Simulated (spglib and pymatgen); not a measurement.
Space group Pm-3m (No. 221); a = b = c = 4.190 Å, α = β = γ = 90.00°

```csv
atom,site,symmetry,x,y,z
Sr,1a,m-3m,0.0000,0.0000,0.0000
B,6f,4m.m,0.2031,0.5000,0.5000
```

### Question
Describe the stacking of atomic layers parallel to (211) and the surface mesh of an ideal cut.

### Answer
Surface mesh 5.926 Å × 7.258 Å, angle 90.0°, area 43.01 Å². The stacking repeats (up to a lateral shift) every 1.711 Å. Layers (atoms within 0.1 Å grouped), per mesh:

| layer | height (Å) | atoms | gap to next (Å) |
|---|---|---|---|
| 1 | 0.00 | B2 | 0.19 |
| 2 | 0.19 | B | 0.32 |
| 3 | 0.51 | B | 0.19 |
| 4 | 0.70 | B2 | 0.51 |
| 5 | 1.20 | Sr | 0.51 |

Coordinates from mp-242 of the Materials Project (computed, not measured). Worked out with spglib and pymatgen to 0.01 Å.
